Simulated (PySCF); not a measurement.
Gas-phase reaction: ZnBr2 + F2 = ZnF2 + Br2

Computed with PySCF and rigid-rotor harmonic-oscillator thermochemistry at 1 bar. † marks an energy on the PBE0/def2-TZVP geometry and frequencies. MP2 and CCSD(T) freeze the core. All species are closed-shell singlets. B3LYP is the form with VWN-RPA correlation. Br, Zn: all electrons, no relativistic terms. MP2 isn't extrapolated to the basis-set limit. CCSD(T) isn't extrapolated to the basis-set limit.

| level | ΔH°(298 K), kJ |
|---|---|
| B3LYP/def2-TZVP† | (withheld) |
| BLYP/def2-TZVP† | -284 |
| CCSD(T)/def2-TZVPP† | -275 |
| HF/def2-TZVP† | (withheld) |
| M06-2X/def2-TZVP† | -276 |
| MP2/def2-TZVPP† | -296 |
| PBE/def2-TZVP† | (withheld) |
| PBE0/def2-QZVP† | -284 |
| r2SCAN/def2-TZVP† | -270 |
| LDA/def2-TZVP† | -275 |
| ωB97X-V/def2-TZVP† | (withheld) |

### Question
Complete the blanks.

### Answer

- B3LYP/def2-TZVP†, ΔH°(298 K), kJ: -283
- HF/def2-TZVP†, ΔH°(298 K), kJ: -283
- PBE/def2-TZVP†, ΔH°(298 K), kJ: -269
- ωB97X-V/def2-TZVP†, ΔH°(298 K), kJ: -273
